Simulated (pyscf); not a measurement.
PySCF, gas phase, ωB97X-D3(BJ)/def2-SVP geometries. Correlated levels are frozen-core, on RHF or UHF. ΔMP2 is the change of the MP2 total energy from the triple- to the quadruple-zeta basis.

Q: What is the homolytic dissociation enthalpy (298 K, CCSD(T)/def2-TZVPP + ΔMP2(QZVPP)) of the Al–N bond of `[CH3][CH2][NH][AlH2]`, to H₃C–CH₂–NH• + AlH₂•?

A: Al–N to H₃C–CH₂–NH• + AlH₂•: 428.1 kJ/mol. The radicals are drawn with the spin at the cut bond; how far it spreads was not checked. H₃C–CH₂–NH–AlH₂ lies 122.5 kJ/mol over its isomer H₃C–Al(CH₃)–NH₂, and others may lie lower still (electronic energy, ωB97M-D3(BJ)). H₃C–CH₂–NH• lies 37.3 kJ/mol over its isomer H₃C–CH•–NH₂, and others may lie lower still (electronic energy, ωB97M-D3(BJ)). The CCSD(T) − MP2 part came from the unnamed code, without density fitting, on the same reference.
